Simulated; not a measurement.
## Unnamed-code run on VPO5 (P1, 14 atoms in the cell): self-consistent single point

Level of theory: r2SCAN, default PAW files made with PBE (plane waves; the unnamed code).

The input file:

Input for the unnamed code:
```yaml
crystal:
  lattice:
    - [3.31825500, -4.04541000, 0.00000000]
    - [3.31825500, 4.04541000, 0.00000000]
    - [-2.99367200, 0.00000000, 6.32207700]
  atoms:
    - { symbol: V, position: [0.00130800, -0.00260600, 0.49217900] }
    - { symbol: V, position: [0.01513800, 0.01356300, 0.00488600] }
    - { symbol: P, position: [0.68065400, 0.34146200, 0.76142600] }
    - { symbol: P, position: [0.31550700, 0.67031400, 0.23419600] }
    - { symbol: O, position: [0.70342100, 0.12724700, 0.87520200] }
    - { symbol: O, position: [0.29620900, 0.85196900, 0.12342100] }
    - { symbol: O, position: [0.84859400, 0.31488600, 0.60165500] }
    - { symbol: O, position: [0.15553700, 0.71120900, 0.38507600] }
    - { symbol: O, position: [0.36914800, 0.23229400, 0.59499200] }
    - { symbol: O, position: [0.62934100, 0.76477900, 0.40669500] }
    - { symbol: O, position: [0.74547400, 0.62299500, 0.88954100] }
    - { symbol: O, position: [0.22605800, 0.36580500, 0.09372000] }
    - { symbol: O, position: [0.06382100, 0.93364900, 0.76162400] }
    - { symbol: O, position: [0.94979000, 0.05243300, 0.27538700] }
kpoints:
  mp_grid: { grid: [4, 4, 3] }
hamiltonian:
  xc: r2scan
  pseudopotentials: { kind: paw }
scf:
  occupations: { method: fixed }
output:
  forces: true
  eigenvalues: true
  stress: true
```

Output (repeated stretches shortened):

```
WARN basis.ecutwfc = 500 eV, the default
WARN dft: RAYON_NUM_THREADS=1 ignored (pool sized by the plan → 1); use --threads N
Pseudopotentials: kind: paw
Pseudopotential: V, paw, valence charge 13
Pseudopotential: P, paw, valence charge 5
Pseudopotential: O, paw, valence charge 6
Crystal: 14 atoms, lattice volume = 169.731 Å³
Basis set: ecut = 500 eV, 4319 PW (Γ), exchange–correlation on 160×160×216 points (64 copies of the dense FFT grid, shifted against one another)
Bands: 62, of which v1, the nominal top of the filled ones, is band 48 counted from 1 (47 counted from 0)
Symmetry: 1 space group operations
Space group: P1 (ITA 1), of the structure as read, at distance tolerance 5.5e-5 Å
k-points: 26 of 48 (time reversal used)
PAW frozen core: V, regenerated for the run's functional
PAW frozen core: P, regenerated for the run's functional
PAW frozen core: O, regenerated for the run's functional
Initial density: superposition of atomic densities (neutral atoms: chi_scale 0, normalization atom), corrected by the library's trained network
Initial wavefunctions: pseudopotential atomic-orbital guess
Eigensolver: davidson
Functional: x = r2scan, c = r2scan; τ floored in thin density (d = 2e-4 eV/Å³)
SCF iter   1: F=—  HF=-13043.184081 eV  |F-HF|=—  |Δ(HF+E_count)|=         —  Δρ=3.69e-2  dr2=2.97e0  dr2_τ=1.49e0  ethr=1.77e-3  ⟨swp⟩=4.3  Hψ=6184  notcnv=0  defer=295
all-band conjugate gradients solve this SCF's bands
preconditioner: auto → Resta (q_TF=auto, 2.481 Å⁻¹)
SCF iter   2: F=—  HF=-13043.711325 eV  |F-HF|=—  |Δ(HF+E_count)|=   5.27e-1  Δρ=6.39e-2  dr2=8.24e0  dr2_τ=5.04e-1  ethr=1.77e-3  ⟨swp⟩=3.0  Hψ=3816  notcnv=0  defer=198  recentre
SCF iter   3: F=—  HF=-13043.137078 eV  |F-HF|=—  |Δ(HF+E_count)|=   5.74e-1  Δρ=1.44e-2  dr2=4.96e-1  dr2_τ=1.40e-2  ethr=1.77e-3  ⟨swp⟩=3.0  Hψ=2964  notcnv=0  defer=205
SCF iter   4: F=—  HF=-13043.088825 eV  |F-HF|=—  |Δ(HF+E_count)|=   4.83e-2  Δρ=4.94e-3  dr2=3.81e-2  dr2_τ=1.81e-3  ethr=5.16e-4  ⟨swp⟩=2.0  Hψ=1943  notcnv=0  defer=281
SCF iter   5: F=—  HF=-13043.089509 eV  |F-HF|=—  |Δ(HF+E_count)|=   6.84e-4  Δρ=5.96e-3  dr2=7.11e-2  dr2_τ=3.46e-3  ethr=3.97e-5  ⟨swp⟩=3.0  Hψ=2372  notcnv=0  defer=312
SCF iter   6: F=—  HF=-13043.083185 eV  |F-HF|=—  |Δ(HF+E_count)|=   6.32e-3  Δρ=5.81e-4  dr2=5.88e-4  dr2_τ=1.03e-4  ethr=3.97e-5  ⟨swp⟩=2.0  Hψ=1930  notcnv=0  defer=307
SCF iter   7: F=—  HF=-13043.083306 eV  |F-HF|=—  |Δ(HF+E_count)|=   1.21e-4  Δρ=4.43e-4  dr2=3.21e-4  dr2_τ=2.62e-5  ethr=6.13e-7  ⟨swp⟩=2.0  Hψ=2350  notcnv=0  defer=272
SCF iter   8: F=—  HF=-13043.083372 eV  |F-HF|=—  |Δ(HF+E_count)|=   6.57e-5  Δρ=4.59e-4  dr2=5.01e-4  dr2_τ=1.87e-5  ethr=3.35e-7  ⟨swp⟩=2.0  Hψ=2888  notcnv=0  defer=235
SCF iter   9: F=—  HF=-13043.083348 eV  |F-HF|=—  |Δ(HF+E_count)|=   2.41e-5  Δρ=2.87e-4  dr2=1.98e-4  dr2_τ=3.30e-6  ethr=3.35e-7  ⟨swp⟩=1.0  Hψ=1482  notcnv=0  defer=211
SCF iter  10: F=—  HF=-13043.083329 eV  |F-HF|=—  |Δ(HF+E_count)|=   1.90e-5  Δρ=9.26e-5  dr2=2.04e-5  dr2_τ=4.47e-7  ethr=2.06e-7  ⟨swp⟩=1.0  Hψ=1482  notcnv=0  defer=212
SCF iter  11: F=—  HF=-13043.083518 eV  |F-HF|=—  |Δ(HF+E_count)|=   1.89e-4  Δρ=1.91e-5  dr2=8.18e-7  dr2_τ=6.84e-8  ethr=2.13e-8  ⟨swp⟩=1.9  Hψ=1757  notcnv=0  defer=212
SCF iter  12: F=—  HF=-13043.083518 eV  |F-HF|=—  |Δ(HF+E_count)|=   1.41e-7  Δρ=1.10e-5  dr2=2.47e-7  dr2_τ=1.62e-8  ethr=8.52e-10  ⟨swp⟩=2.1  Hψ=2194  notcnv=0  defer=211
SCF iter  13: F=-13043.083518 eV  HF=-13043.083518 eV  |F-HF|=1.94e-8  |Δ(HF+E_count)|=   1.32e-8  Δρ=6.20e-6  dr2=8.01e-8  dr2_τ=4.69e-9  ethr=1.04e-10  ⟨swp⟩=16.8  Hψ=8531  notcnv=0
SCF 1 converged in 13 iterations: F = -13043.083518 eV  dr2 = 8.01e-8
SCF converged after 13 iterations
Free energy (F): -13043.083518 eV
Harris-Foulkes:  -13043.083518 eV  (|F-HF|=1.94e-8)
Internal energy: -13043.083518 eV  (E = F + TS)
E sigma→0 (E₀):  -13043.083518 eV
Fermi energy:    4.116391 eV
--- Per-component energies (eV) ---
  E_band       = -996.089849
  E_kinetic    = 2603.136701
  E_local      = -8375.793270  (includes V_loc(G=0)·N_el)
  E_nonlocal   = 428.387092
  E_hartree    = 3295.281219
  E_xc         = -1106.922992
  E_vxc        = -1563.923752  (∫ρ·V_xc dr)
  E_paw        = -4986.372336  (= ΣΔE_a)
  E_vpaw       = -780.572475  (= ΣTr[D̂ρ^β])
  E_aug_tail   = 0.010863  (compensation charges beyond the density's cutoff)
  E_vtau       = 102.103849  (kinetic-family band-sum trace: ∫τ·v_τ [+ j·A + Jᵃ·Aᵃ] dr)
  E_ewald      = -4899.778140
  E_core_change = -1.032655  (= ΣΔE_core)
  E_smearing   = -0.000000  (= −TS)
  E_closure    = -0.000000  (closes the sum)
  Σ components = -13043.083518   (vs F -13043.083518, Δ=0.00e0)
--- Forces (eV/Å), atoms counted from 1 ---
  atom   1  V     -0.55332401     0.34834062     1.40516113
  atom   2  V      0.31883977    -0.08735596    -5.07033356
  atom   3  P     -2.83150949    -3.25688112    -7.17064729
  atom   4  P     -3.01717887    -6.08131271     8.79097405
  atom   5  O     -0.09974934    -0.37628817     1.40294944
  atom   6  O      6.00444082     5.63274649    -5.55329720
  atom   7  O     -1.04314092    -0.95661213     1.63677720
  atom   8  O     -2.06368987     0.49962367     0.45335298
  atom   9  O      0.18041440    -0.07374503     1.92449245
  atom  10  O     -0.91015411    -0.02897485    -1.97459424
  atom  11  O      3.00561183     3.48930454     4.33380741
  atom  12  O      0.29181628    -0.74556663     0.38147814
  atom  13  O     -0.86240959     0.24415624     2.92238169
  atom  14  O      1.58008925     1.39259288    -3.48252466
  max |Σ_I F_I| component: 5.62e-5 eV/Å
--- Stress (GPa, compression-positive) ---
        4.271295      10.372015      -5.246012
       10.372013       2.607487      -0.917715
       -5.246008      -0.917720       1.810249
  P = ⅓ Tr σ = 2.8963 GPa (28.963 kbar)
  The stress holds the Pulay correction. Without it, at fixed plane waves, as pw.x and ABINIT print it: P = 2.8024 GPa
--- Band table (eV; the first three rows and the last of 26) ---
  k-point 0: bands = ["-64.3788", "-63.7302", "-37.0998", "-37.0004", "-36.9435", "-36.7280", "-36.2789", "-36.2491", "-18.8828", "-17.7595", "-16.6524", "-15.7477", "-15.6317", "-14.8715", "-14.7869", "-14.4009", "-14.0962", "-13.7173", "-5.3372", [...]
  k-point 1: bands = ["-64.3788", "-63.7302", "-37.0998", "-37.0003", "-36.9380", "-36.7339", "-36.2789", "-36.2492", "-18.8701", "-17.7830", "-16.6528", "-15.7583", "-15.5927", "-14.8717", "-14.6340", "-14.4118", "-14.1029", "-13.9096", "-5.2427", [...]
  k-point 2: bands = ["-64.3788", "-63.7302", "-37.0999", "-37.0005", "-36.9435", "-36.7280", "-36.2789", "-36.2491", "-18.8446", "-17.7567", "-16.7053", "-15.7509", "-15.6618", "-14.8807", "-14.7532", "-14.4088", "-14.0938", "-13.7187", "-5.1322", [...]
  k-point 25: bands = ["-64.3788", "-63.7302", "-37.1000", "-37.0004", "-36.9380", "-36.7339", "-36.2790", "-36.2493", "-18.7960", "-17.7170", "-16.7713", "-15.7574", "-15.6012", "-14.9118", "-14.7090", "-14.4114", "-14.1145", "-13.9205", "-5.0951", [...]
```

The run converged in 13 iterations.

The starting cell comes from a database of computed structures (which also holds hypothetical and non-ambient phases and stackings), without a prior relaxation at this level. Its atoms were displaced at random from the sites of space group no. 15. Forces in this geometry exceed 1 eV/Å. The unnamed code's pressure includes its estimate of the finite-basis (Pulay) stress.

Cost on one core of a shared machine: roughly 70 s.
